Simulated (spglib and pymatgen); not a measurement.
## Ba(TmTe$_{2}$)$_{2}$ structure problem

An unreduced description of a crystal follows.

```
Ba(TmTe2)2
1.0
   15.22607    -9.54109   -11.18132
   -3.03536    -1.44331    -2.90179
    7.67722     4.67678   -10.35678
Ba Te Tm
4 16 8
Cartesian
 14.19200  -2.30690 -19.24311
 14.61139  -8.64399 -13.13245
  4.43492   0.95466  -7.26179
  9.14240  -2.36446 -13.93245
  6.13279   2.85151  -9.98128
 17.00134  -8.05063 -15.92753
 15.90926  -4.13541 -16.73256
 11.80205  -2.90025 -16.44803
  8.71594  -0.15538 -11.18774
  2.30894  -1.92022  -7.00540
 12.89414  -6.81547 -15.64300
 -0.56541  -2.11866  -3.90003
  6.46552  -3.96791  -6.93743
  7.44454  -4.26130 -11.21296
  4.86139  -1.25441 -10.00650
 11.26838   0.51043 -14.18884
 10.07111  -6.80279  -9.29896
 17.10364  -6.69276 -20.10730
 11.69976  -4.25812 -12.26826
 11.05506  -8.82487 -12.71982
 19.38339  -4.61234 -20.12940
  5.92209   0.68857 -12.08244
 13.80802  -4.11861 -14.54296
  3.46801  -4.69650  -6.83693
 14.99537  -6.83228 -17.83260
  9.42000  -6.33855 -12.24616
  2.43209  -1.39007  -4.00053
  7.65523  -2.09837  -9.11180
```

**Question.** Reduce this cell to its standard setting and name the space group.

**Answer.** Orthorhombic, point group mmm, Pearson symbol oP28; the primitive cell holds 28 atoms. Sites, in one of the equivalent choices of origin:

Space group Pnma (No. 62); a = 13.7140 Å, b = 4.4404 Å, c = 16.1187 Å, α = β = γ = 90.00°

| atom | site | symmetry | x | y | z |
|---|---|---|---|---|---|
| Ba | 4c | .m. | 0.2385 | 0.2500 | 0.6698 |
| Tm | 4c | .m. | 0.0811 | 0.2500 | 0.4033 |
| Tm | 4c | .m. | 0.0581 | 0.2500 | 0.8900 |
| Te | 4c | .m. | 0.0278 | 0.7500 | 0.2844 |
| Te | 4c | .m. | 0.3751 | 0.2500 | 0.0278 |
| Te | 4c | .m. | 0.2959 | 0.2500 | 0.3424 |
| Te | 4c | .m. | 0.0891 | 0.2500 | 0.0750 |

The structure is the DFT-relaxed one (GGA, GGA+U or r2SCAN) of Materials Project entry mp-18196. Analysis: spglib and pymatgen, 0.01 Å.
